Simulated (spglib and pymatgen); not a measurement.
## BaH4O3 in Pmc2₁

Space group Pmc2₁ (No. 26); a = 3.9312 Å, b = 6.2814 Å, c = 6.8945 Å, α = β = γ = 90.00°

```tsv
atom	site	symmetry	x	y	z
Ba	2a	m..	0.0000	0.3525	0.2530
H	2b	m..	0.5000	0.6974	0.1105
H	2b	m..	0.5000	0.0143	0.0837
H	4c	1	0.2006	0.1249	0.8099
O	2a	m..	0.0000	0.2039	0.8647
O	2b	m..	0.5000	0.5659	0.0366
O	2b	m..	0.5000	0.0276	0.2236
```

Expand the sites to the full conventional cell.

16 atoms, in fractional coordinates:

```json
[
 {"atom": "Ba", "x": "0.0000", "y": "0.3525", "z": "0.2530"},
 {"atom": "Ba", "x": "0.0000", "y": "0.6475", "z": "0.7530"},
 {"atom": "H", "x": "0.5000", "y": "0.3026", "z": "0.6105"},
 {"atom": "H", "x": "0.5000", "y": "0.6974", "z": "0.1105"},
 {"atom": "H", "x": "0.5000", "y": "0.0143", "z": "0.0837"},
 {"atom": "H", "x": "0.5000", "y": "0.9857", "z": "0.5837"},
 {"atom": "H", "x": "0.2006", "y": "0.1249", "z": "0.8099"},
 {"atom": "H", "x": "0.2006", "y": "0.8751", "z": "0.3099"},
 {"atom": "H", "x": "0.7994", "y": "0.1249", "z": "0.8099"},
 {"atom": "H", "x": "0.7994", "y": "0.8751", "z": "0.3099"},
 {"atom": "O", "x": "0.0000", "y": "0.2039", "z": "0.8647"},
 {"atom": "O", "x": "0.0000", "y": "0.7961", "z": "0.3647"},
 {"atom": "O", "x": "0.5000", "y": "0.4341", "z": "0.5366"},
 {"atom": "O", "x": "0.5000", "y": "0.5659", "z": "0.0366"},
 {"atom": "O", "x": "0.5000", "y": "0.0276", "z": "0.2236"},
 {"atom": "O", "x": "0.5000", "y": "0.9724", "z": "0.7236"}
]
```

Structure: Materials Project mp-23904, relaxed with DFT. Analysis: spglib and pymatgen, 0.01 Å.
